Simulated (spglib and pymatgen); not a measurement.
Space group P6₃/mcm (No. 193); a = b = 9.0591 Å, c = 7.0051 Å, α = β = 90.00°, γ = 120.00°

| atom | site | symmetry | x | y | z |
|---|---|---|---|---|---|
| Ca | 4d | 3.2 | 0.3333 | 0.6667 | 0.0000 |
| Ca | 6g | m2m | 0.2520 | 0.2520 | 0.7500 |
| Sb | 6g | m2m | 0.3888 | 0.3888 | 0.2500 |

### Question
Generate every atomic position in the conventional cell.

### Answer
16 atoms, in fractional coordinates:

| atom | x | y | z |
|---|---|---|---|
| Ca | 0.3333 | 0.6667 | 0.0000 |
| Ca | 0.3333 | 0.6667 | 0.5000 |
| Ca | 0.6667 | 0.3333 | 0.0000 |
| Ca | 0.6667 | 0.3333 | 0.5000 |
| Ca | 0.0000 | 0.2520 | 0.2500 |
| Ca | 0.0000 | 0.7480 | 0.7500 |
| Ca | 0.2520 | 0.0000 | 0.2500 |
| Ca | 0.2520 | 0.2520 | 0.7500 |
| Ca | 0.7480 | 0.0000 | 0.7500 |
| Ca | 0.7480 | 0.7480 | 0.2500 |
| Sb | 0.0000 | 0.3888 | 0.7500 |
| Sb | 0.0000 | 0.6112 | 0.2500 |
| Sb | 0.3888 | 0.0000 | 0.7500 |
| Sb | 0.3888 | 0.3888 | 0.2500 |
| Sb | 0.6112 | 0.0000 | 0.2500 |
| Sb | 0.6112 | 0.6112 | 0.7500 |

Coordinates from mp-12467 of the Materials Project (computed, not measured). Analysis: spglib and pymatgen, 0.01 Å.
